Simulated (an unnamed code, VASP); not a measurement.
**CaCdSO in two plane-wave programs**

One calculation is typed for both programs; each brings its own data sets and cutoff. How far apart do they land? The cell is invented: As first built, before any earlier steps moved the atoms (in the runner's words): it takes the Cd2TeS structure with some of its atoms replaced by other elements, volume scaled by an estimate. It may not be a known or stable phase. The cell is taken from a series of VASP runs on this material, whose earlier steps may have relaxed, scaled or displaced it; both programs get it as it stands.

Calculated with the unnamed code; plane waves, with VASP 6.6.1 beside it; band structure at HSE06.

## Step 1: Set-up

Symmetry: P1, No. 1, triclinic system. The conventional cell has a = 3.984 Å, b = 3.991 Å, c = 6.623 Å, α = 89.77°, β = 89.96°, γ = 60.10°. Nearest to Cd lie 3 O at 2.39 to 2.41 Å and 1 S at 2.50 Å. Ca has 1 O at 2.21 Å and 3 S at 2.62 Å nearest. S has 1 Cd at 2.50 Å and 3 Ca at 2.62 Å nearest. O has 1 Ca at 2.21 Å and 3 Cd at 2.39 to 2.41 Å nearest. As first built, before any earlier steps moved the atoms (in the runner's words): sites of the Cd2TeS structure (space group 156) filled with other elements, volume scaled by an estimate. Farther neighbours and most contacts between anions are not listed.

## Step 2: VASP: band structure, HSE06

Levels along a path test the potential and the projectors away from the mesh points.

Lines of VASP's logs that name or quote its potential files are left out.

The run reads the wave functions of an earlier VASP run, which isn't shown here.

INCAR

```
SYSTEM = CaCdSO
PREC = Accurate
ENCUT = 520
EDIFF = 1E-06
NELM = 100
ISMEAR = -1
SIGMA = 0.05
LREAL = .FALSE.
ALGO = Normal
LHFCALC = .TRUE.
AEXX = 0.25
GGA = PE
HFSCREEN = 0.2
LASPH = .TRUE.
NBANDS = 23
PRECFOCK = Fast
LORBIT = 11
LWAVE = .FALSE.
LCHARG = .FALSE.
KPAR = 2
```

POSCAR

```
CaCdSO
1.0
    3.9936749257      0.0040281019      0.0069132978
   -1.9932527652      3.4498953505      0.0020860786
    0.0103428554      0.0070203426      6.6224962385
Cd Ca S O
1 1 1 1
Direct
    0.6665824043      0.3379400382      0.5222417658
    0.9972965735      0.0019716231      0.9575065359
    0.6615469554      0.3338062330      0.1450350425
    0.9975140668      0.0030691058      0.6235846559
```

KPOINTS

```
Automatic mesh
0
Gamma
4 4 2
0 0 0
```

KPOINTS_OPT

```
Line mode
6
Line-mode
Reciprocal
  0.50000000  -0.50000000   0.00000000 X
  0.00000000   0.00000000   0.00000000 GAMMA

  0.00000000   0.00000000   0.00000000 GAMMA
  0.00000000   0.00000000   0.50000000 Y

  0.50000000  -0.50000000   0.50000000 L
  0.00000000   0.00000000   0.00000000 GAMMA

  0.00000000   0.00000000   0.00000000 GAMMA
 -0.50000000   0.00000000  -0.50000000 Z

  0.00000000  -0.50000000  -0.50000000 N
  0.00000000   0.00000000   0.00000000 GAMMA

  0.00000000   0.00000000   0.00000000 GAMMA
 -0.50000000   0.00000000   0.00000000 M

  0.00000000  -0.50000000   0.00000000 R
  0.00000000   0.00000000   0.00000000 GAMMA
```

Potentials, in the order of the species: Cd, Ca_sv, S and O (PBE family, release 64).

Run with:

```
> mpirun -np 2 vasp_std
```

Numbers of over 12 decimals in the logs are rounded to 6 here.

The program printed:

```text
[banner, memory and clock lines left out]
running    2 mpi-ranks, on    1 nodes
 distrk:  each k-point on    1 cores,    2 groups
 distr:  one band on    1 cores,    1 groups

 POSCAR found type information on POSCAR CdCaS O
 POSCAR found :  4 types and       4 ions
 LDA part: xc-table for (Slater+PW92), standard interpolation
 found WAVECAR, reading the header
 POSCAR, INCAR and KPOINTS ok, starting setup
 FFT: planning ... GRIDC
 FFT: planning ... GRID_SOFT
 FFT: planning ... GRID
 reading WAVECAR
 the WAVECAR file was read successfully
 initial charge from wavefunction
 entering main loop
       N       E                     dE             d eps       ncg     rms          rms(c)
DAV:   1    -0.205885958815E+02   -0.20589E+02   -0.86685E-01  1060   0.709E+00    0.177E+00
DAV:   2    -0.205884423744E+02    0.15351E-03   -0.73528E-02  1151   0.246E+00    0.109E+00
DAV:   3    -0.205849767569E+02    0.34656E-02   -0.17405E-02  1151   0.105E+00    0.726E-01
DAV:   4    -0.205841403974E+02    0.83636E-03   -0.19982E-03  1349   0.413E-01    0.421E-01
DAV:   5    -0.205838602362E+02    0.28016E-03   -0.11097E-03  1172   0.219E-01    0.234E-01
DAV:   6    -0.205837722720E+02    0.87964E-04   -0.69746E-05  1440   0.724E-02    0.133E-01
DAV:   7    -0.205837466067E+02    0.25665E-04   -0.55171E-05  1280   0.472E-02    0.760E-02
DAV:   8    -0.205837418087E+02    0.47981E-05   -0.11669E-05  1204   0.262E-02    0.432E-02
DAV:   9    -0.205837406314E+02    0.11773E-05   -0.48924E-06  1200   0.169E-02    0.247E-02
DAV:  10    -0.205837408161E+02   -0.18473E-06   -0.89905E-07   866   0.701E-03
   1 F= -.20583741E+02 E0= -.20583741E+02  d E =-.123764E-06
 Start KPOINTS_OPT (optional k-point list driver)
k-point batch [1-20\42]
       N       E                     dE             ncg
DAV:   1    -0.415604341854E+03   -0.84702E+04      920
DAV:   2    -0.667270032151E+04   -0.62571E+04     1040
DAV:   3    -0.724479369066E+04   -0.57209E+03     1291
DAV:   4    -0.727521681698E+04   -0.30423E+02     1417
DAV:   5    -0.727601876029E+04   -0.80194E+00     1251
DAV:   6    -0.727603441809E+04   -0.15658E-01     1326
DAV:   7    -0.727603500062E+04   -0.58253E-03     1232
DAV:   8    -0.727603501617E+04   -0.15543E-04     1105
DAV:   9    -0.727603501685E+04   -0.68961E-06      747
[...]
k-point batch [41-42\42]
       N       E                     dE             ncg
DAV:   1     0.113330215588E+05   -0.35072E+03       92
DAV:   2     0.106991037053E+05   -0.63392E+03      106
DAV:   3     0.106412147012E+05   -0.57889E+02      113
DAV:   4     0.106375646082E+05   -0.36501E+01      168
DAV:   5     0.106374699543E+05   -0.94654E-01      121
DAV:   6     0.106374685483E+05   -0.14060E-02      138
DAV:   7     0.106374685046E+05   -0.43671E-04      114
DAV:   8     0.106374685041E+05   -0.45558E-06       98
```

Hardware: 2 MPI ranks of Intel Xeon 6975P-C (Granite Rapids), shared host.

From OUTCAR (step 2):

```text
ion  position               nearest neighbor table
   1  0.667  0.338  0.522-   4 2.39   4 2.40   4 2.41   3 2.50
   2  0.997  0.002  0.958-   4 2.21   3 2.62   3 2.62   3 2.62
   3  0.662  0.334  0.145-   1 2.50   2 2.62   2 2.62   2 2.62
   4  0.998  0.003  0.624-   2 2.21   1 2.39   1 2.40   1 2.41

  LATTYP: Found a triclinic cell.
 ALAT       =     3.9914104054
 B/A-ratio  =     0.9982246217
 C/A-ratio  =     1.6591899513
 COS(alpha) =     0.0006601389
 COS(beta)  =     0.0039547367
 COS(gamma) =     0.4985417794

 Subroutine GETGRP returns: Found  1 space group operations
 (whereof  1 operations were pure point group operations)

The static configuration has the point symmetry C_1 .

 Found     20 irreducible k-points:

   k-points           NKPTS =     20   k-points in BZ     NKDIM =     32   number of bands    NBANDS=     23

   dimension x,y,z NGX =    30 NGY =   30 NGZ =   50
   dimension x,y,z NGXF=    60 NGYF=   60 NGZF=  100

   ENCUT  =  520.0 eV  38.22 Ry    6.18 a.u.   7.43  7.41 12.31*2*pi/ulx,y,z

   NELECT =      34.0000    total number of electrons

 k-points in reciprocal lattice and weights: Automatic mesh
   0.00000000  0.00000000  0.00000000       0.031
   0.25000000 -0.00000000  0.00000000       0.062
   0.50000000 -0.00000000  0.00000000       0.031
  -0.00000000  0.25000000  0.00000000       0.062
   0.25000000  0.25000000  0.00000000       0.062
   0.50000000  0.25000000  0.00000000       0.062
  -0.25000000  0.25000000  0.00000000       0.062
  -0.00000000  0.50000000  0.00000000       0.031
   0.25000000  0.50000000  0.00000000       0.062
[...]
0.25000000  0.50000000  0.50000000       0.062
   0.50000000  0.50000000  0.50000000       0.031

  exchange ACFDT corr.  =         0.00000000  see jH, gK, PRB 81, 115126

 average (electrostatic) potential at core
       1 -33.0604       2 -41.5773       3 -84.8785       4 -66.5516

 E-fermi :   0.5882

 k-point     1 :       0.0000    0.0000    0.0000
  band No.  band energies     occupation
    ...
     13      -1.0324      2.00000
     14      -1.0100      2.00000
     15      -1.0054      2.00000
     16      -0.2705      2.00000
     17      -0.2583      2.00000
     18       1.2681      0.00000
     19       7.1963      0.00000
     20       7.2380      0.00000
     21       7.2649      0.00000
     22       7.8721      0.00000
    ...

 k-point     2 :       0.2500   -0.0000    0.0000
  band No.  band energies     occupation
    ...
     13      -2.1389      2.00000
     14      -1.3251      2.00000
     15      -1.2023      2.00000
     16      -1.0529      2.00000
     17      -0.3023      2.00000
     18       3.0535      0.00000
     19       5.8209      0.00000
     20       7.0944      0.00000
     21       7.5281      0.00000
     22       8.4377      0.00000
    ...

 k-point     3 :       0.5000   -0.0000    0.0000
  band No.  band energies     occupation
    ...
     13      -1.9394      2.00000
     14      -1.8308      2.00000
     15      -1.6349      2.00000
     16      -1.2498      2.00000
     17      -0.3589      2.00000
     18       4.6318      0.00000
     19       5.3343      0.00000
     20       6.5132      0.00000
     21       7.2349      0.00000
     22       8.6171      0.00000
    ...

  energy-cutoff  :      520.00
  volume of cell :       91.30
      direct lattice vectors                 reciprocal lattice vectors
     3.993674926  0.004028102  0.006913298     0.250251050  0.144588366 -0.000544111
    -1.993252765  3.449895350  0.002086079    -0.000291662  0.289695536 -0.000306643
     0.010342855  0.007020343  6.622496239    -0.000261148 -0.000242191  0.151001128

 POSITION                                       TOTAL-FORCE (eV/Angst)
 -----------------------------------------------------------------------------------
      1.99391      1.17221      3.46386         0.002677      0.002250     -0.048508
      3.98885      0.01754      6.34798        -0.002199      0.004486     -0.021995
      1.97814      1.15528      0.96576         0.000724     -0.002877      0.036178
      3.98408      0.01898      4.13659        -0.001202     -0.003858      0.034325
 -----------------------------------------------------------------------------------
    total drift:                                0.000204      0.000017     -0.000289

  FREE ENERGIE OF THE ION-ELECTRON SYSTEM (eV)
  ---------------------------------------------------
  free  energy   TOTEN  =       -20.5837408161 eV

  energy  without entropy=      -20.5837406923  energy(sigma->0) =      -20.58374075

 total charge
# of ion       s       p       d       tot
------------------------------------------
    1        0.324   0.219   9.631  10.174
    2        2.049   5.877   0.289   8.215
    3        1.311   2.515   0.000   3.825
    4        1.562   3.364   0.000   4.926
--------------------------------------------------
tot          5.246  11.975   9.920  27.141

[... 3 further parts left out ...]
```

Within 0.02 Å the cell has space group Cm; at a tight tolerance a small distortion makes it P1. Spin-orbit coupling is off here; it would split degenerate levels.

(Part 1 of 2 ends here.)

[Lines on the potential files, build, host, timing and source positions are cut from VASP's logs without a mark.]

[Logs are printed without paths, hosts, clocks, repeated set-up lines and the standing remarks that a program may print on its own settings, such as how far it seeks lower states.]

[Hosts, paths, dates, database ids (printed as entryN), source tags and the programs' standing remarks are cut or masked in the printed files.]
